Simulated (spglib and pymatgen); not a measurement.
Space group Pbam (No. 55); a = 9.116 Å, b = 11.481 Å, c = 3.641 Å, α = 90.00°, β = 90.00°, γ = 90.00°

```json
[
 {"atom": "Ho", "site": "4g", "symmetry": "..m", "x": "0.3217", "y": "0.4141", "z": "0.0000"},
 {"atom": "Ho", "site": "4g", "symmetry": "..m", "x": "0.4442", "y": "0.1266", "z": "0.0000"},
 {"atom": "B", "site": "4h", "symmetry": "..m", "x": "0.0537", "y": "0.0670", "z": "0.5000"},
 {"atom": "B", "site": "4h", "symmetry": "..m", "x": "0.2477", "y": "0.0798", "z": "0.5000"},
 {"atom": "B", "site": "4h", "symmetry": "..m", "x": "0.2909", "y": "0.2332", "z": "0.5000"},
 {"atom": "B", "site": "4h", "symmetry": "..m", "x": "0.1319", "y": "0.3145", "z": "0.5000"},
 {"atom": "B", "site": "4h", "symmetry": "..m", "x": "0.4832", "y": "0.2869", "z": "0.5000"},
 {"atom": "B", "site": "4h", "symmetry": "..m", "x": "0.1102", "y": "0.4694", "z": "0.5000"},
 {"atom": "Os", "site": "4g", "symmetry": "..m", "x": "0.1373", "y": "0.1784", "z": "0.0000"}
]
```

List the strongest reflections for Cu Kα1 radiation (λ = 1.54056 Å).

Simulated powder pattern, Cu Kα1, λ = 1.54056 Å (kinematic, ideal powder, no thermal factors, no anomalous dispersion; the 30 strongest lines at most, above 1 %, up to 2θ = 90°):

| 2θ (°) | I/Imax (%) | hkl |
|---|---|---|
| 24.43 | 100 | (001) |
| 30.40 | 35 | (310) |
| 30.47 | 29 | (230) |
| 31.13 | 21 | (040) |
| 32.68 | 30 | (140) |
| 33.33 | 25 | (320) |
| 37.77 | 15 | (330) |
| 39.38 | 42 | (311) |
| 39.44 | 36 | (231) |
| 39.96 | 26 | (041) |
| 41.22 | 37 | (141) |
| 41.76 | 32 | (321) |
| 45.50 | 20 | (331) |
| 47.00 | 6.5 | (401) |
| 47.84 | 6.3 | (151) |
| 50.07 | 22 | (002) |
| 59.71 | 11 | (312) |
| 59.75 | 9.0 | (232) |
| 59.88 | 10 | (270) |
| 60.14 | 6.7 | (042) |
| 61.08 | 10 | (142) |
| 61.49 | 9.1 | (322) |
| 61.51 | 7.1 | (610) |
| 62.81 | 6.5 | (451) |
| 64.38 | 6.4 | (332) |
| 65.65 | 13 | (271) |
| 65.83 | 7.2 | (541) |
| 67.21 | 9.0 | (611) |
| 81.74 | 8.5 | (272) |
| 83.17 | 6.2 | (612) |

Coordinates from mp-1200778 of the Materials Project (computed, not measured). Analysis: spglib and pymatgen, 0.01 Å.
